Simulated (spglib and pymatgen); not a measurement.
## Mn(SbS2)2 structure problem

An unreduced description of a crystal follows.

```
CELL_PARAMETERS angstrom
      6.23253    -3.82944   -14.19479
      6.33891    -1.91472     0.00000
    -12.57144     1.91472    14.19479
ATOMIC_POSITIONS crystal
  Mn 0.81996 0.28406 0.75353
  Mn 0.81996 0.78406 0.25353
  S  0.43341 0.21006 0.90643
  S  0.47469 0.59199 0.37092
  S  0.82577 0.11496 0.59605
  S  0.66176 0.10895 0.26202
  S  0.97816 0.45917 0.24504
  S  0.20651 0.35806 0.60063
  S  0.81415 0.45316 0.91101
  S  0.16523 0.97613 0.13614
  Sb 0.05152 0.67669 0.60928
  Sb 0.58840 0.89143 0.89778
  Sb 0.17399 0.80339 0.98092
  Sb 0.46593 0.76473 0.52614
```

Determine the space group and list the independent atoms.

Monoclinic, point group 2/m, Pearson symbol mS28; the primitive cell holds 14 atoms. Sites, in one of the equivalent choices of origin:

Space group C2/m (No. 12); a = 12.678 Å, b = 3.829 Å, c = 15.503 Å, α = γ = 90.00°, β = 113.70°

```json
[
 {"atom": "Mn", "site": "2c", "symmetry": "2/m", "x": "0.5000", "y": "0.5000", "z": "0.5000"},
 {"atom": "Mn", "site": "2a", "symmetry": "2/m", "x": "0.0000", "y": "0.0000", "z": "0.0000"},
 {"atom": "Sb", "site": "4i", "symmetry": "m", "x": "0.3540", "y": "0.0000", "z": "0.1266"},
 {"atom": "Sb", "site": "4i", "symmetry": "m", "x": "0.2316", "y": "0.0000", "z": "0.3758"},
 {"atom": "S", "site": "4i", "symmetry": "m", "x": "0.3865", "y": "0.0000", "z": "0.5394"},
 {"atom": "S", "site": "4i", "symmetry": "m", "x": "0.0058", "y": "0.0000", "z": "0.1633"},
 {"atom": "S", "site": "4i", "symmetry": "m", "x": "0.1547", "y": "0.5000", "z": "0.0373"},
 {"atom": "S", "site": "4i", "symmetry": "m", "x": "0.1582", "y": "0.0000", "z": "0.6667"}
]
```

Coordinates from mp-10412 of the Materials Project (computed, not measured). Analysis: spglib and pymatgen, 0.01 Å.
